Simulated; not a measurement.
composition Al7Si, cell Al56Si8, held well above this temperature first, held near 2 GPa [in the run: it was liquid; mean temperature 1072 K (target 1060 K); density 2.40 g/cm³; mean pressure 1.4 GPa against a target of 2; one k-point, which a denser mesh shifts by -0.1 GPa in pressure and 0.10 eV/Å in forces]. The atoms began on random sites, so units and networks may differ from a laboratory melt's.

Q: Sketch as numbers the mass-weighted velocity spectrum (vibrational or phonon density of states, unit area over THz) that PBE run with an electronic-structure code gives.

A: 
| f (THz) | total | Al | Si |
|---|---|---|---|
| 0.3 | 0.086 | 0.073 | 0.013 |
| 1.0 | 0.091 | 0.077 | 0.013 |
| 1.8 | 0.11 | 0.090 | 0.015 |
| 2.5 | 0.11 | 0.092 | 0.015 |
| 3.2 | 0.11 | 0.094 | 0.012 |
| 4.0 | 0.11 | 0.097 | 0.011 |
| 4.7 | 0.10 | 0.091 | 0.010 |
| 5.5 | 0.095 | 0.086 | 0.009 |
| 6.2 | 0.096 | 0.088 | 0.008 |
| 7.0 | 0.093 | 0.083 | 0.010 |
| 7.7 | 0.080 | 0.070 | 0.009 |
| 8.4 | 0.073 | 0.064 | 0.009 |
| 9.2 | 0.061 | 0.052 | 0.009 |
| 9.9 | 0.046 | 0.039 | 0.007 |
| 10.7 | 0.034 | 0.029 | 0.005 |
| 11.4 | 0.023 | 0.019 | 0.003 |
| 12.1 | 0.017 | 0.014 | 0.003 |
| 12.9 | 0.011 | 0.009 | 0.002 |
| 13.6 | 0.008 | 0.006 | 0.001 |
| 14.4 | 0.005 | 0.004 | 0.001 |
| 15.1 | 0.004 | 0.003 | 0.001 |
| 15.9 | 0.003 | 0.002 | 0.001 |
| 16.6 | 0.002 | 0.002 | 0.000 |
| 17.3 | 0.002 | 0.001 | 0.000 |
| 18.1 | 0.001 | 0.001 | 0.000 |
Each row is the mean over a bin 0.7 THz wide; the run resolves 0.5 THz.
